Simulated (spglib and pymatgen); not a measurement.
Simulated powder pattern, Cu Kα1, λ = 1.54056 Å (kinematic, ideal powder, no thermal factors, no anomalous dispersion; the 14 strongest lines at most, above 1 %, up to 2θ = 90°):

```
2θ (°)  I/Imax (%)
------  ----------
17.48           64
18.77           86
25.76           34
27.05           42
27.43           28
28.41           54
32.39           32
32.71           62
36.07          100
38.91           64
41.23           38
42.17           68
52.94           43
58.92           39
```

Q: Which structure gives this pattern?
A. La2ScSi2, P4/mbm (No. 127), a = b = 7.4770 Å, c = 4.5714 Å, α = β = γ = 90.00°
B. Ce2ScSi2, P4/mbm (No. 127), a = b = 7.2759 Å, c = 4.3522 Å, α = β = γ = 90.00°
C. Hf2Si4Mo3, Pnma (No. 62), a = 6.5458 Å, b = 12.5210 Å, c = 6.7376 Å, α = β = γ = 90.00°
D. Hf2Sc3Si4, P4₁2₁2 (No. 92), a = b = 7.1706 Å, c = 12.9952 Å, α = β = γ = 90.00°

A: D, Hf2Sc3Si4, P4₁2₁2 (No. 92), a = b = 7.1706 Å, c = 12.9952 Å, α = β = γ = 90.00°

Other candidates: La2ScSi2, DFT-relaxed, Materials Project mp-1205647; Hf2Si4Mo3, DFT-relaxed, Materials Project mp-1212445; Ce2ScSi2, DFT-relaxed, Materials Project mp-1205723.

The structure is the DFT-relaxed one (GGA, GGA+U or r2SCAN) of Materials Project entry mp-1200760. Analysis: spglib and pymatgen, 0.01 Å.
